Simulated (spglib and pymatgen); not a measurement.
```cif
data_Cu4Hf8Si16
_chemical_formula_sum 'Hf8 Si16 Cu4'
_space_group_name_H-M_alt 'Cmcm'
_space_group_IT_number 63
_space_group_name_Hall '-C 2c 2'
_cell_length_a 3.68275
_cell_length_b 32.54290
_cell_length_c 3.66430
_cell_angle_alpha 90.000
_cell_angle_beta 90.000
_cell_angle_gamma 90.000
loop_
_atom_site_label
_atom_site_type_symbol
_atom_site_symmetry_multiplicity
_atom_site_Wyckoff_symbol
_atom_site_fract_x
_atom_site_fract_y
_atom_site_fract_z
_atom_site_occupancy
Hf1 Hf 4 c 0.00000 0.04710 0.25000 1
Hf2 Hf 4 c 0.00000 0.32340 0.25000 1
Si1 Si 4 c 0.00000 0.47563 0.25000 1
Si2 Si 4 c 0.00000 0.61257 0.25000 1
Si3 Si 4 c 0.00000 0.11288 0.75000 1
Si4 Si 4 c 0.00000 0.20210 0.25000 1
Cu1 Cu 4 c 0.50000 0.75005 0.75000 1
```

Task: Describe the stacking of atomic layers parallel to (010) and the surface mesh of an ideal cut.

Result: Surface mesh 3.664 Å × 3.683 Å, angle 90.0°, area 13.49 Å². The stacking repeats (up to a lateral shift) every 16.271 Å. Layers (atoms within 0.1 Å grouped), per mesh:

```
layer  height (Å)  atoms  gap to next (Å)
-----  ----------  -----  ---------------
1            0.01    Si2             2.08
2            2.08     Hf             0.83
3            2.91     Si             1.56
4            4.47    Cu2             1.56
5            6.03     Si             0.83
6            6.86     Hf             2.08
7            8.94    Si2             2.14
8           11.08     Hf             0.74
9           11.82     Si             1.59
10          13.40     Si             0.74
11          14.14     Hf             2.14
```

Structure: Materials Project mp-1104535, relaxed with DFT. (spglib and pymatgen; tolerance 0.01 Å.)
